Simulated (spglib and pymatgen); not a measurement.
Film: Ti3Ga, P6₃/mmc (No. 194), a = b = 5.6869 Å, c = 4.6189 Å, α = β = 90.00°, γ = 120.00°.

Substrate: Cu, Fm-3m (No. 225), a = b = c = 3.5774 Å, α = β = γ = 90.00°; face (111).

Question: Find a small coincidence cell for low-index faces of Ti3Ga on Cu (111), and its misfit.

Answer: Several could match; the one computed here: lattice matching after Zur and McGill, cells up to 250 Å², about 3 % in length and 1 % in angle, strain as put on the film; geometry alone, chemistry at the interface ignored.

```csv
film face,film meshes,substrate meshes,area (Å²),side 1 (Å),side 2 (Å),angle (°),strain 1 (%),strain 2 (%)
(001),3,16,88.7,10.12,10.12,60.0,+2.7,+2.7
(100),8,37,205.0,9.12,22.48,89.1,-1.3,-1.2
(110),5,39,216.1,13.14,16.59,82.4,-2.7,-2.4
(101),4,28,155.2,11.59,13.39,90.0,+1.9,-0.9
```

Cu: The structure is the DFT-relaxed one (GGA, GGA+U or r2SCAN) of Materials Project entry mp-30.

Structure: Materials Project mp-30672, relaxed with DFT. (spglib and pymatgen; tolerance 0.01 Å.)
